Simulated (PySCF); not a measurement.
Gas-phase reaction: 4 CHCl2 = 2 CCl4 + C2H4

Energies from PySCF, thermal terms from the rigid-rotor harmonic-oscillator model, ideal gas at 1 bar. † marks an energy on the PBE0/def2-TZVP geometry and frequencies; other levels use their own. MP2 freezes the core. 6-31G* has spherical d functions here. Open shells (unrestricted): CHCl2 (multiplicity 2); the rest are closed-shell singlets. B3LYP is the form with VWN-RPA correlation. CHCl2: computed as isolated molecules; such fragments, hydroxides, amides, oligomers or adducts are transient or little studied in the gas. MP2 isn't extrapolated to the basis-set limit.

HF/6-31G* gives ΔH°(298 K) = -218 kJ.

### Question
What do MP2/def2-TZVPP†, MP2/def2-SVP†, B3LYP/6-31G* give?

### Answer
MP2/def2-TZVPP†: -536 kJ; MP2/def2-SVP†: -533 kJ; B3LYP/6-31G*: -406 kJ. For scale, ΔH°(298 K) is -218 kJ at this level, -483 kJ at ωB97M-V/def2-TZVP†, and runs from -583 to -218 kJ over the 20 levels computed († marks an energy on the PBE0/def2-TZVP geometry).
